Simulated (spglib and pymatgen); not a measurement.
Space group I4/mmm (No. 139); a = 4.0254 Å, b = 4.0254 Å, c = 10.9512 Å, α = 90.00°, β = 90.00°, γ = 90.00°

```csv
atom,site,symmetry,x,y,z
La,2a,4/mmm,0.0000,0.0000,0.0000
P,4e,4mm,0.0000,0.0000,0.3549
Ru,4d,-4m2,0.0000,0.5000,0.2500
```

### Question
List the spots of the zero-order Laue zone for the beam along [211].

### Answer
one of each Friedel pair, out to 0.90 1/Å (kinematic intensities, thin crystal, no double diffraction; above 0.5 % of the strongest):

```tsv
hkl	g (1/Å)	d (Å)	I (%)
0 1 -1	0.265	3.778	33
0 2 -2	0.529	1.889	21
2 0 -4	0.617	1.622	100
2 -1 -3	0.619	1.615	70
2 1 -5	0.719	1.391	22
2 -2 -2	0.726	1.377	11
0 3 -3	0.794	1.259	37
2 -3 -1	0.900	1.111	3.8
```

The structure is the DFT-relaxed one (GGA, GGA+U or r2SCAN) of Materials Project entry mp-9886. By spglib and pymatgen, symprec 0.01 Å.
